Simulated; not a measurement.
# Quasi-harmonic thermodynamics of HfTe (hypothetical, Fm-3m), part 2 of 3

Wanted: α(T), C_P(T) and B(T) of HfTe (hypothetical) in the quasi-harmonic approximation. The crystal structure is hypothetical: it was made by swapping elements on a known structure type.

DFT PBEsol, scalar-relativistic, plane waves, PAW.

So far. Step 2 (Probe on a coarse mesh): The start is under 87 GPa at this level and looks like a metal on this mesh. Step 5 (Relaxing to small residual forces and stress): The residual pressure is -8.7e-5 GPa, small enough for phonons. The relaxed cell has a = 5.748 Å (conventional setting).

### 6. Phonons on strained cells, q-mesh 2×2×2

Thermal expansion follows from how the free energy of the vibrations (and of the electrons in a metal) changes with strain, so the program makes strained cells, their phonons and a fit in one run.

Input file input.yaml:

```yaml
crystal:
  lattice:
    - [0.0, 2.8741220253, 2.8741220253]
    - [2.8741220253, 0.0, 2.8741220253]
    - [2.8741220253, 2.8741220253, 0.0]
  atoms:
    - { symbol: Hf, position: [0.0, 0.0, 0.0] }
    - { symbol: Te, position: [0.5, 0.5, 0.5] }
kpoints:
  mp_grid: { grid: [12, 12, 12] }
hamiltonian:
  xc: pbesol
scf:
  occupations: { method: methfessel_paxton, width: 0.15 }
output:
  eigenvalues: true
phonons:
  method: dfpt
  qmesh: [2, 2, 2]
  temperatures: { t_max: 800.0, t_step: 50 }
  thermal_expansion: {}
```

The run is started by

```bash
> dft run input.yaml --threads 4 --pin off --max-ram 8192MiB --backend cpu --events-out ev --progress --plain --runs-dir out
```

Numbers of over 12 decimals in the logs are rounded to 6 here.

Output:

```text
The last accepted step is kept in <dir> (removed where the run ends without a failure and the disk answers)
Engine: dft, x86_64-unknown-linux-gnu
Pseudopotentials: kind: paw
Pseudopotential: Hf, paw, valence charge 26, recommended cutoff 420 eV (normal), Hf.paw
Pseudopotential: Te, paw, valence charge 16, recommended cutoff 420 eV (normal), Te.paw
Functional definition: PBEsol
  exchange = pbesol_x
  correlation = pbesol_c
Crystal: 2 atoms, lattice volume = 47.484 Å³
Basis set: ecut = 487.2 eV, 1211 PW (Γ), exchange–correlation on 60×60×60 points (8 copies of the dense FFT grid, shifted against one another)
Bands: 26, of which v1, the nominal top of the filled ones, is band 21 counted from 1 (20 counted from 0)
Symmetry: 48 space group operations
Space group: Fm-3m (ITA 225), of the structure as read, at distance tolerance 3.6e-5 Å
k-points: 72 of 1728
Non-local potential: Hf, projectors of the file, l = 0: 3, l = 1: 2, l = 2: 2, l = 3: 3
Non-local potential: Te, projectors of the file, l = 0: 2, l = 1: 2, l = 2: 2, l = 3: 2
PAW form: soft (Blöchl's): semilocal exchange-correlation on the pseudo side does not see the compensation charge
PAW frozen core: Hf, regenerated for the run's functional, and the local potential with it (the file was generated under x = pbe(κ = 0.804, μ = 0.219515), c = pbe(β = 0.066725))
PAW frozen core: Te, regenerated for the run's functional, and the local potential with it (the file was generated under x = pbe(κ = 0.804, μ = 0.219515), c = pbe(β = 0.066725))
PAW one-centre angular grid: Hf, 590 points (default); XC on 64 Gauss nodes
PAW one-centre angular grid: Te, 590 points (default); XC on 64 Gauss nodes
Initial density: superposition of atomic densities (neutral atoms: chi_scale 0, normalization atom), corrected by the library's trained network
Initial wavefunctions: pseudopotential atomic-orbital guess
Functional: x = pbesol(κ = 0.804, μ = 0.123457), c = pbesol(β = 0.046)
SCF iter   1: F=—  HF=-22499.992342 eV  |F-HF|=—  |Δ(HF+E_count)|=         —  Δρ=3.77e-3  dr2=8.22e-3  ethr=1.77e-3  ⟨swp⟩=5.2  Hψ=7282  notcnv=0
preconditioner: auto → Kerker (q_TF=auto, 2.673 Å⁻¹)  [metal: Δε(μ)=0.048 eV  Ē_g=12.238 eV  σ=0.150 eV  W_gap=0.26  n_scr=14 (ndim 8)  ℏωp=26.4 eV  f_vac=0.000  D(μ)=1.33/eV (n_scr^D=14)]
SCF iter   2: F=—  HF=-22499.989822 eV  |F-HF|=—  |Δ(HF+E_count)|=   2.52e-3  S|Δr|=    0.00e0  Δρ=2.11e-3  dr2=2.95e-3  ethr=1.96e-5  ⟨swp⟩=2.3  Hψ=3666  notcnv=0
SCF iter   3: F=—  HF=-22499.989247 eV  |F-HF|=—  |Δ(HF+E_count)|=   5.74e-4  S|Δr|=    0.00e0  Δρ=8.29e-4  dr2=3.87e-4  ethr=7.03e-6  ⟨swp⟩=2.2  Hψ=2749  notcnv=0  defer=1
[...]
Free energy (F): -22499.989010 eV
Harris-Foulkes:  -22499.989010 eV  (|F-HF|=3.64e-12)
Internal energy: -22499.990474 eV  (E = F + TS)
E sigma→0 (E₀):  -22499.989376 eV
Entropy (-TS):   0.001464 eV (0.732 meV/atom)
Fermi energy:    17.431862 eV
--- Per-component energies (eV) ---
  E_band       = -211.897200
  E_kinetic    = 607.673738
  E_local      = -6580.327643  (includes V_loc(G=0)·N_el)
  E_nonlocal   = -1546.502815
  E_hartree    = 3318.550213
  E_xc         = -421.684045
  E_vxc        = -371.285834  (∫ρ·V_xc dr)
  E_paw        = -11391.557374  (= ΣΔE_a)
  E_vpaw       = 1041.445081  (= ΣTr[D̂ρ^β])
  E_aug_tail   = -0.000042  (compensation charges beyond the density's cutoff)
  E_ewald      = -6487.768411
  E_core_change = 1.625907  (= ΣΔE_core)
  E_smearing   = 0.001464  (= −TS)
  E_closure    = 0.000000  (closes the sum)
  Σ components = -22499.989010   (vs F -22499.989010, Δ=0.00e0)
--- Forces (eV/Å), atoms counted from 1 ---
  atom   1  Hf    -0.00000000    -0.00000000     0.00000000
  atom   2  Te     0.00000000    -0.00000000     0.00000000
  max |Σ_I F_I| component: 2.02e-29 eV/Å
--- Stress (GPa, compression-positive) ---
       -0.003738       0.000000      -0.000000
        0.000000      -0.003738       0.000000
       -0.000000       0.000000      -0.003738
  P = ⅓ Tr σ = -0.0037 GPa (-0.037 kbar)
--- Band table (eV; the first three rows and the last of 72) ---
  k-point 0: bands = [... 17 lower, 15.3593, 15.3593, 15.3593, 16.3356, 16.3356, 16.3356, 16.9597, 16.9597, ... 1 higher]
  k-point 1: bands = [... 17 lower, 14.5179, 14.8570, 14.8570, 16.4899, 16.4899, 16.6463, 17.5338, 17.5338, ... 1 higher]
  k-point 2: bands = [... 17 lower, 13.1838, 14.1101, 14.1101, 16.7793, 16.7793, 16.8662, 18.6521, 18.6521, ... 1 higher]
  k-point 71: bands = [... 17 lower, 11.8598, 11.9091, 11.9091, 17.6576, 17.7221, 17.7221, 19.3571, 19.7599, ... 1 higher]
── thermal expansion: 3 new cells, 3 in all ──
thermal expansion: relaxation of cell 2
thermal expansion: relaxation of cell 3
── thermal expansion: 2 new cells, 5 in all ──
thermal expansion: relaxation of cell 4
thermal expansion: lower-state search of cell 4
thermal expansion: electrons of cell 4
thermal expansion: phonons of cell 4
WARN: thermal expansion: vibrations_at_or_below_zero in the phonons of 1 cell: 4
this run last wrote the structure of step 1 to <dir>
--- Relaxed structure (1 steps of the walk, 1 accepted, 0 SCFs on fresh bases) ---
  F+E_penalty+E_count = -22499.98900972 eV   max|allowed force component| = 1.196e-29 eV/Å
  atoms:
    - { symbol: Hf, position: [0.0, 0.0, 0.0] }
    - { symbol: Te, position: [0.5, 0.5, 0.5] }
--- Thermal expansion: 5 cells in 2 rounds, 0 GPa ---
  no lower state was reached at cell 4; its state was not examined: fill_not_monotonic
  not told: vibrations stand at or below zero in cell 4 (1.125 modes a cell, the lowest at -102.7 cm⁻¹): the crystal is at no minimum there, or its k-points are too few: type the crystal that it becomes, another pressure, or a denser kpoints.mp_grid, in a new run
  vibrations_at_or_below_zero in the phonons of 1 cell: 4
Error: vibrations stand at or below zero in cell 4 (1.125 modes a cell, the lowest at -102.7 cm⁻¹): the crystal is at no minimum there, or its k-points are too few: type the crystal that it becomes, another pressure, or a denser kpoints.mp_grid, in a new run
[key lines of the parts left out:]
SCF converged after 10 iterations
```

Elapsed: 2.2 min, on 4 threads of Intel Xeon Platinum 8375C at 2.90GHz (Ice Lake), shared host; peak memory 2.1 GiB.

The run ended with an error.

The program's message: “vibrations stand at or below zero in cell 4 (1.125 modes a cell, the lowest at -102.7 cm⁻¹): the crystal is at no minimum there, or its k-points are too few: type the crystal that it becomes, another …”

### 7. The quasi-harmonic study, q-mesh 4×4×4

The study relaxes the crystal at several strains, solves the phonons on some of them and minimises the free energy at each temperature (static energy, vibrations, the electrons in a metal, and PV under a set pressure); the q-mesh sets how far the force constants reach.

input.yaml: that of step 6 with these lines changed.

```diff
@@ -18,3 +18,3 @@
   method: dfpt
-  qmesh: [2, 2, 2]
+  qmesh: [4, 4, 4]
   temperatures: { t_max: 800.0, t_step: 50 }
```

Output:

```text
The last accepted step is kept in <dir> (removed where the run ends without a failure and the disk answers)
Engine: dft, x86_64-unknown-linux-gnu
Pseudopotentials: kind: paw
Pseudopotential: Hf, paw, valence charge 26, recommended cutoff 420 eV (normal), Hf.paw
Pseudopotential: Te, paw, valence charge 16, recommended cutoff 420 eV (normal), Te.paw
Functional definition: PBEsol
  exchange = pbesol_x
  correlation = pbesol_c
Crystal: 2 atoms, lattice volume = 47.484 Å³
Basis set: ecut = 487.2 eV, 1211 PW (Γ), exchange–correlation on 60×60×60 points (8 copies of the dense FFT grid, shifted against one another)
Bands: 26, of which v1, the nominal top of the filled ones, is band 21 counted from 1 (20 counted from 0)
Symmetry: 48 space group operations
Space group: Fm-3m (ITA 225), of the structure as read, at distance tolerance 3.6e-5 Å
k-points: 72 of 1728
Non-local potential: Hf, projectors of the file, l = 0: 3, l = 1: 2, l = 2: 2, l = 3: 3
Non-local potential: Te, projectors of the file, l = 0: 2, l = 1: 2, l = 2: 2, l = 3: 2
PAW form: soft (Blöchl's): semilocal exchange-correlation on the pseudo side does not see the compensation charge
PAW frozen core: Hf, regenerated for the run's functional, and the local potential with it (the file was generated under x = pbe(κ = 0.804, μ = 0.219515), c = pbe(β = 0.066725))
PAW frozen core: Te, regenerated for the run's functional, and the local potential with it (the file was generated under x = pbe(κ = 0.804, μ = 0.219515), c = pbe(β = 0.066725))
PAW one-centre angular grid: Hf, 590 points (default); XC on 64 Gauss nodes
PAW one-centre angular grid: Te, 590 points (default); XC on 64 Gauss nodes
Initial density: superposition of atomic densities (neutral atoms: chi_scale 0, normalization atom), corrected by the library's trained network
Initial wavefunctions: pseudopotential atomic-orbital guess
Functional: x = pbesol(κ = 0.804, μ = 0.123457), c = pbesol(β = 0.046)
SCF iter   1: F=—  HF=-22499.992342 eV  |F-HF|=—  |Δ(HF+E_count)|=         —  Δρ=3.77e-3  dr2=8.22e-3  ethr=1.77e-3  ⟨swp⟩=5.2  Hψ=7282  notcnv=0
preconditioner: auto → Kerker (q_TF=auto, 2.673 Å⁻¹)  [metal: Δε(μ)=0.048 eV  Ē_g=12.238 eV  σ=0.150 eV  W_gap=0.26  n_scr=14 (ndim 8)  ℏωp=26.4 eV  f_vac=0.000  D(μ)=1.33/eV (n_scr^D=14)]
SCF iter   2: F=—  HF=-22499.989822 eV  |F-HF|=—  |Δ(HF+E_count)|=   2.52e-3  S|Δr|=    0.00e0  Δρ=2.11e-3  dr2=2.95e-3  ethr=1.96e-5  ⟨swp⟩=2.3  Hψ=3666  notcnv=0
SCF iter   3: F=—  HF=-22499.989247 eV  |F-HF|=—  |Δ(HF+E_count)|=   5.74e-4  S|Δr|=    0.00e0  Δρ=8.29e-4  dr2=3.87e-4  ethr=7.03e-6  ⟨swp⟩=2.2  Hψ=2749  notcnv=0  defer=1
[...]
Free energy (F): -22499.989010 eV
Harris-Foulkes:  -22499.989010 eV  (|F-HF|=3.64e-12)
Internal energy: -22499.990474 eV  (E = F + TS)
E sigma→0 (E₀):  -22499.989376 eV
Entropy (-TS):   0.001464 eV (0.732 meV/atom)
Fermi energy:    17.431862 eV
--- Per-component energies (eV) ---
  E_band       = -211.897200
  E_kinetic    = 607.673738
  E_local      = -6580.327643  (includes V_loc(G=0)·N_el)
  E_nonlocal   = -1546.502815
  E_hartree    = 3318.550213
  E_xc         = -421.684045
  E_vxc        = -371.285834  (∫ρ·V_xc dr)
  E_paw        = -11391.557374  (= ΣΔE_a)
  E_vpaw       = 1041.445081  (= ΣTr[D̂ρ^β])
  E_aug_tail   = -0.000042  (compensation charges beyond the density's cutoff)
  E_ewald      = -6487.768411
  E_core_change = 1.625907  (= ΣΔE_core)
  E_smearing   = 0.001464  (= −TS)
  E_closure    = 0.000000  (closes the sum)
  Σ components = -22499.989010   (vs F -22499.989010, Δ=0.00e0)
--- Forces (eV/Å), atoms counted from 1 ---
  atom   1  Hf    -0.00000000    -0.00000000     0.00000000
  atom   2  Te     0.00000000    -0.00000000     0.00000000
  max |Σ_I F_I| component: 2.02e-29 eV/Å
--- Stress (GPa, compression-positive) ---
       -0.003738       0.000000      -0.000000
        0.000000      -0.003738       0.000000
       -0.000000       0.000000      -0.003738
  P = ⅓ Tr σ = -0.0037 GPa (-0.037 kbar)
--- Band table (eV; the first three rows and the last of 72) ---
  k-point 0: bands = [... 17 lower, 15.3593, 15.3593, 15.3593, 16.3356, 16.3356, 16.3356, 16.9597, 16.9597, ... 1 higher]
  k-point 1: bands = [... 17 lower, 14.5179, 14.8570, 14.8570, 16.4899, 16.4899, 16.6463, 17.5338, 17.5338, ... 1 higher]
  k-point 2: bands = [... 17 lower, 13.1838, 14.1101, 14.1101, 16.7793, 16.7793, 16.8662, 18.6521, 18.6521, ... 1 higher]
  k-point 71: bands = [... 17 lower, 11.8598, 11.9091, 11.9091, 17.6576, 17.7221, 17.7221, 19.3571, 19.7599, ... 1 higher]
── thermal expansion: 3 new cells, 3 in all ──
thermal expansion: relaxation of cell 2
thermal expansion: relaxation of cell 3
── thermal expansion: 2 new cells, 5 in all ──
thermal expansion: relaxation of cell 4
thermal expansion: lower-state search of cell 4
thermal expansion: electrons of cell 4
thermal expansion: phonons of cell 4
WARN: thermal expansion: vibrations_at_or_below_zero in the phonons of 1 cell: 4
this run last wrote the structure of step 1 to <dir>
--- Relaxed structure (1 steps of the walk, 1 accepted, 0 SCFs on fresh bases) ---
  F+E_penalty+E_count = -22499.98900972 eV   max|allowed force component| = 1.196e-29 eV/Å
  atoms:
    - { symbol: Hf, position: [0.0, 0.0, 0.0] }
    - { symbol: Te, position: [0.5, 0.5, 0.5] }
--- Thermal expansion: 5 cells in 2 rounds, 0 GPa ---
  no lower state was reached at cell 4; its state was not examined: fill_not_monotonic
  not told: vibrations stand at or below zero in cell 4 (1.453 modes a cell, the lowest at -102.7 cm⁻¹): the crystal is at no minimum there, or its k-points are too few: type the crystal that it becomes, another pressure, or a denser kpoints.mp_grid, in a new run
  vibrations_at_or_below_zero in the phonons of 1 cell: 4
Error: vibrations stand at or below zero in cell 4 (1.453 modes a cell, the lowest at -102.7 cm⁻¹): the crystal is at no minimum there, or its k-points are too few: type the crystal that it becomes, another pressure, or a denser kpoints.mp_grid, in a new run
[key lines of the parts left out:]
SCF converged after 10 iterations
```

The job ended after 14 min (4 threads; peak memory 5.1 GiB).

The run ended with an error.

The program's message: “vibrations stand at or below zero in cell 4 (1.453 modes a cell, the lowest at -102.7 cm⁻¹): the crystal is at no minimum there, or its k-points are too few: type the crystal that it becomes, another …”

(Part 2 of 3 ends here.)

[Logs are printed without paths, hosts, clocks, repeated set-up lines and the standing remarks that a program may print on its own settings, such as how far it seeks lower states.]

[Hosts, paths, dates, database ids (printed as entryN), source tags and the programs' standing remarks are cut or masked in the printed files.]

[A step with changed settings may run another functional than the one named; its input shows which.]

[Pressures of single members of a volume series are the stress at the run's cutoff; with an incomplete basis they can lie off −dE/dV of the same runs, and they are not shown converged.]
